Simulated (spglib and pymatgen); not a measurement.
Simulated powder pattern, Co Kα, λ = 1.79026 Å (kinematic, ideal powder, no thermal factors, no anomalous dispersion; the 14 strongest lines at most, above 1 %, up to 2θ = 90°):

```
2θ (°)  I/Imax (%)
------  ----------
24.16           15
33.61           49
37.25           81
42.02           59
42.31          100
47.01           60
48.43           43
48.44           95
63.53           19
64.86           33
69.80           28
73.28           17
82.67           19
88.45           17
```

Q: Which structure gives this pattern?
(A) YCu, Pnma (No. 62), a = 7.1768 Å, b = 4.4885 Å, c = 5.3265 Å, α = β = γ = 90.00°
(B) YN, Fm-3m (No. 225), a = b = c = 4.8967 Å, α = β = γ = 90.00°
(C) YSi, Cmcm (No. 63), a = 4.2866 Å, b = 10.5676 Å, c = 3.8337 Å, α = β = γ = 90.00°
(D) YGe, Cmcm (No. 63), a = 4.2826 Å, b = 10.7244 Å, c = 3.9546 Å, α = β = γ = 90.00°

A: A, YCu, Pnma (No. 62), a = 7.1768 Å, b = 4.4885 Å, c = 5.3265 Å, α = β = γ = 90.00°

Other candidates: YN, DFT-relaxed, Materials Project mp-2114; YGe, DFT-relaxed, Materials Project mp-9971; YSi, DFT-relaxed, Materials Project mp-9972.

The structure is the DFT-relaxed one (GGA, GGA+U or r2SCAN) of Materials Project entry mp-1080443. Analysis: spglib and pymatgen, 0.01 Å.
